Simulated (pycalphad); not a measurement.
Computed with pycalphad from the COST 507 light-alloy database (1999), at 1 atm. The data set is of 1999 and partly superseded. Kinetics are ignored, which matters at the lower temperatures.

Molar enthalpy of Y-95.31Cu (wt.%) in equilibrium (SER reference):

```
T (K)  H (kJ/mol)           phases
-----  ----------  ---------------
2000        59.34           LIQUID
1900        56.16           LIQUID
1800        52.98           LIQUID
1700        49.80           LIQUID
1600        46.63           LIQUID
1500        43.45           LIQUID
1400        40.28           LIQUID
1350        38.69           LIQUID
1300        36.08  LIQUID + FCC_A1
1200        26.85  FCC_A1 + LIQUID
1150        20.25    FCC_A1 + CU6Y
1100        18.79    FCC_A1 + CU6Y
1000        15.89    FCC_A1 + CU6Y
900         13.04    FCC_A1 + CU6Y
800         10.24    FCC_A1 + CU6Y
700          7.47    FCC_A1 + CU6Y
600          4.76    FCC_A1 + CU6Y
500          2.11    FCC_A1 + CU6Y
```

Cooling from 1350 K to 1150 K, across the freezing range, releases 18.4 kJ/mol, or 286 J/g. The slope is 32 J/(mol K) in the liquid and 29 J/(mol K) just below the solidus, where it includes any heat of precipitation. Liquidus 1306 K, solidus 1153 K. Changes were sought between steps of 50 K, so a narrower field can be missed.

Database names, with the compositions (at.%) that they take in these runs: CU6Y: Cu 85-87 Y 13-15. FCC_A1 is fcc.
